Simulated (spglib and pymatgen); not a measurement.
# SmCoGe in Pnma

```cif
data_Co4Ge4Sm4
_chemical_formula_sum 'Sm4 Co4 Ge4'
_space_group_name_H-M_alt 'Pnma'
_space_group_IT_number 62
_space_group_name_Hall '-P 2ac 2n'
_cell_length_a 7.25942
_cell_length_b 4.39763
_cell_length_c 6.93192
_cell_angle_alpha 90.000
_cell_angle_beta 90.000
_cell_angle_gamma 90.000
loop_
_atom_site_label
_atom_site_type_symbol
_atom_site_symmetry_multiplicity
_atom_site_Wyckoff_symbol
_atom_site_fract_x
_atom_site_fract_y
_atom_site_fract_z
_atom_site_occupancy
Sm1 Sm 4 c 0.02781 0.25000 0.19202 1
Co1 Co 4 c 0.14866 0.75000 0.42921 1
Ge1 Ge 4 c 0.19395 0.25000 0.60722 1
```

**Question.** What layers does a cut along (010) meet, and what is the surface unit cell?

**Answer.** Surface mesh 6.932 Å × 7.259 Å, angle 90.0°, area 50.32 Å². The stacking repeats (up to a lateral shift) every 4.398 Å. Layers (atoms within 0.1 Å grouped), per mesh:

```json
[
 {"layer": "1", "height (Å)": "0.00", "atoms": "Co2 Ge2 Sm2", "gap to next (Å)": "2.20"},
 {"layer": "2", "height (Å)": "2.20", "atoms": "Co2 Ge2 Sm2", "gap to next (Å)": "2.20"}
]
```

Coordinates from mp-20777 of the Materials Project (computed, not measured). Worked out with spglib and pymatgen to 0.01 Å.
